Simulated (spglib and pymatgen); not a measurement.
Simulated powder pattern, Co Kα, λ = 1.79026 Å (kinematic, ideal powder, no thermal factors, no anomalous dispersion; the 14 strongest lines at most, above 1 %, up to 2θ = 90°):

```csv
2θ (°),I/Imax (%)
37.32,100
40.58,97
41.42,53
47.28,35
49.28,29
52.42,27
57.63,10
64.03,16
68.92,24
73.25,19
77.09,31
81.64,8.0
89.14,9.1
89.48,8.1
```

Problem. To which candidate does the pattern belong?
A) CeCdPd, P-62m (No. 189), a = b = 7.7326 Å, c = 4.0535 Å, α = β = 90.00°, γ = 120.00°
B) CeAl3Pd2, P6/mmm (No. 191), a = b = 5.4327 Å, c = 4.2254 Å, α = β = 90.00°, γ = 120.00°
C) CeZn3Pd2, P6/mmm (No. 191), a = b = 5.3090 Å, c = 4.3190 Å, α = β = 90.00°, γ = 120.00°
D) CdPPd5, P4/mmm (No. 123), a = b = 3.9420 Å, c = 7.0100 Å, α = β = γ = 90.00°

Solution. A, CeCdPd, P-62m (No. 189), a = b = 7.7326 Å, c = 4.0535 Å, α = β = 90.00°, γ = 120.00°

Other candidates: CeZn3Pd2, DFT-relaxed, Materials Project mp-13118; CdPPd5, DFT-relaxed, Materials Project mp-1078100; CeAl3Pd2, DFT-relaxed, Materials Project mp-4785.

Coordinates from mp-1079977 of the Materials Project (computed, not measured). (spglib and pymatgen; tolerance 0.01 Å.)
